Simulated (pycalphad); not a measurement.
## Phase fractions of Al-4.957Sn-7.79Zn (wt.%)

CALPHAD calculation (pycalphad, COST 507 light-alloy database (1999)), 1 atm. The database dates from 1999; later assessments differ in places, in temperatures and in the compounds included. Phase fractions are per mole of atoms.

```csv
T (K),liquid,fcc,bct (Sn),hcp (Zn)
940,1.000,-,-,-
900,0.471,0.529,-,-
860,0.105,0.895,-,-
820,0.035,0.965,-,-
780,[?],[?],-,-
740,0.018,0.982,-,-
700,0.016,0.984,-,-
660,0.015,0.985,-,-
620,0.015,0.985,-,-
580,0.014,0.986,-,-
540,0.014,0.986,-,-
500,0.014,0.986,-,-
460,-,0.988,0.012,-
420,-,0.985,0.012,0.003
380,-,0.972,0.012,0.016
```

**Question.** Complete the blanks.

**Answer.** 
- 780, liquid: 0.022
- 780, fcc: 0.978
